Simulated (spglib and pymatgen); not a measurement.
**Sr2MnO4 structure problem**

Sr₂MnO₄: tetragonal, a = 3.8034 Å, b = 3.8034 Å, c = 12.4494 Å, α = 90.00°, β = 90.00°, γ = 90.00°.

Q: Give the spacings of the planes (-2 3 -1) and (210) and the angle between them.

A: d(-2 3 -1) = 1.051 Å, d(210) = 1.701 Å, angle between normals 97.1°; both lie in the zone [1 -2 -8].

Q: Give the spacings of the planes (100) and (101) and the angle between them.

A: d(100) = 3.803 Å, d(101) = 3.637 Å, angle between normals 17.0°; both lie in the zone [0 -1 0].

Q: Give the spacings of the planes (133) and (2 -1 3) and the angle between them.

A: d(133) = 1.155 Å, d(2 -1 3) = 1.574 Å, angle between normals 91.2°; both lie in the zone [12 3 -7].

Coordinates from mp-18978 of the Materials Project (computed, not measured). Analysis: spglib and pymatgen, 0.01 Å.
